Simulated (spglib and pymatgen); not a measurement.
Space group I4/mmm (No. 139); a = b = 4.1941 Å, c = 11.0963 Å, α = β = γ = 90.00°

```csv
atom,site,symmetry,x,y,z
Eu,2a,4/mmm,0.0000,0.0000,0.0000
Al,4d,-4m2,0.0000,0.5000,0.2500
Zn,4e,4mm,0.0000,0.0000,0.3878
```

What layers does a cut along (001) meet, and what is the surface unit cell?

Surface mesh 4.194 Å × 4.194 Å, angle 90.0°, area 17.59 Å². The stacking repeats (up to a lateral shift) every 5.548 Å. Layers (atoms within 0.1 Å grouped), per mesh:

```json
[
 {"layer": "1", "height (Å)": "0.00", "atoms": "Al2", "gap to next (Å)": "1.53"},
 {"layer": "2", "height (Å)": "1.53", "atoms": "Zn", "gap to next (Å)": "1.25"},
 {"layer": "3", "height (Å)": "2.77", "atoms": "Eu", "gap to next (Å)": "1.25"},
 {"layer": "4", "height (Å)": "4.02", "atoms": "Zn", "gap to next (Å)": "1.53"}
]
```

Structure: Materials Project mp-1225559, relaxed with DFT. By spglib and pymatgen, symprec 0.01 Å.
